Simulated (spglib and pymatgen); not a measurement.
```
CELL_PARAMETERS angstrom
      7.05765     0.00000     0.00000
      0.00000     7.05765     0.00000
      0.00000     0.00000     4.09635
ATOMIC_POSITIONS crystal
  K  0.50000 0.00000 0.50000
  K  0.00000 0.50000 0.50000
  Pd 0.00000 0.00000 0.00000
  Cl 0.23222 0.76778 0.00000
  Cl 0.76778 0.23222 0.00000
  Cl 0.23222 0.23222 0.00000
  Cl 0.76778 0.76778 0.00000
```

Q: Give the reciprocal lattice vectors (with 2π) and the volume of the Brillouin zone.

A: rows in 1/Å:
```
0.8903  0.0000  0.0000
0.0000  0.8903  0.0000
0.0000  0.0000  1.5338
```

Zone volume 1.216 Å⁻³.

Q: Reduce the Γ-centred 5×5×8 Monkhorst–Pack mesh by symmetry and time reversal: how many points are left?

A: 30 of 200.

Structure: Materials Project mp-22956, relaxed with DFT. Worked out with spglib and pymatgen to 0.01 Å.
